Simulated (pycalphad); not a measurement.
CALPHAD calculation (pycalphad, COST 507 light-alloy database (1999)), 1 atm. No gas phase is included, though pure Mg would boil below 1650 K. The data set is of 1999 and partly superseded. Diffusion is slow at the low end, where real alloys seldom reach equilibrium.

Task: How does the equilibrium phase assembly of Mg-2.17Mn-0.24Al (at.%) change on cooling from 1650 K to 350 K?

Result: 
| T (K) | phases above | phases below |
|---|---|---|
| 1172.2 | liquid | β-Mn + liquid |
| 923.4 | β-Mn + liquid | β-Mn + hcp + liquid |
| 923.3 | β-Mn + hcp + liquid | β-Mn + hcp |
| 675.0 | β-Mn + hcp | α-Mn + β-Mn + hcp |
| 463.3 | α-Mn + β-Mn + hcp | α-Mn + hcp |
Changes were sought between steps of 50 K, so a narrower field can be missed.
